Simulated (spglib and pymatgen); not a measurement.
**TlCdBr3 in Pnma**

Space group Pnma (No. 62); a = 9.4841 Å, b = 4.1663 Å, c = 15.4977 Å, α = β = γ = 90.00°

| atom | site | symmetry | x | y | z |
|---|---|---|---|---|---|
| Tl | 4c | .m. | 0.0608 | 0.7500 | 0.3230 |
| Cd | 4c | .m. | 0.1679 | 0.2500 | 0.0550 |
| Br | 4c | .m. | 0.0222 | 0.2500 | 0.8962 |
| Br | 4c | .m. | 0.1650 | 0.2500 | 0.4927 |
| Br | 4c | .m. | 0.2880 | 0.2500 | 0.2128 |

Problem. Decompose the zone-centre vibrations into irreducible representations and say which are IR or Raman active.

Solution. Point group mmm, 20 atoms in the primitive cell, 60 modes. Γ = 10Ag + 5B1g + 10B2g + 5B3g + 5Au + 10B1u + 5B2u + 10B3u. Acoustic: B1u + B2u + B3u. IR active: 9B1u + 4B2u + 9B3u. Raman active: 10Ag + 5B1g + 10B2g + 5B3g. Silent: 5Au. (Labels as in phonopy's character tables, standard setting.)

The structure is the DFT-relaxed one (GGA, GGA+U or r2SCAN) of Materials Project entry mp-28219. By spglib and pymatgen, symprec 0.01 Å.
